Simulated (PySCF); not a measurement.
Gas-phase reaction: 3 SnF2 + 6 H ⇌ 2 SnH3F + SnF4

Computed with PySCF and rigid-rotor harmonic-oscillator thermochemistry at 1 bar. † marks an energy on the PBE0/def2-TZVP geometry and frequencies; other levels use their own. MP2 freezes the core. Open shells (unrestricted): H (multiplicity 2); the rest are closed-shell singlets. Sn: scalar-relativistic def2 core potential, no spin-orbit coupling. SnH3F: computed as isolated molecules; such fragments, hydroxides, amides, oligomers or adducts are transient or little studied in the gas. MP2 isn't extrapolated to the basis-set limit.

```tsv
level	ΔH°(298 K), kJ
BLYP/def2-TZVP†	___
HF/def2-TZVP†	-862
MP2/def2-SVP†	-1059
MP2/def2-TZVPP†	-1041
PBE/def2-TZVP†	___
PBE0/def2-QZVP†	-1071
PBE0/def2-TZVP	-1069
r2SCAN/def2-TZVP†	___
LDA/def2-TZVP†	___
ωB97M-V/def2-TZVP†	-1115
```

What belongs in the gaps?


- BLYP/def2-TZVP†, ΔH°(298 K), kJ: -983
- PBE/def2-TZVP†, ΔH°(298 K), kJ: -1008
- r2SCAN/def2-TZVP†, ΔH°(298 K), kJ: -1096
- LDA/def2-TZVP†, ΔH°(298 K), kJ: -1212
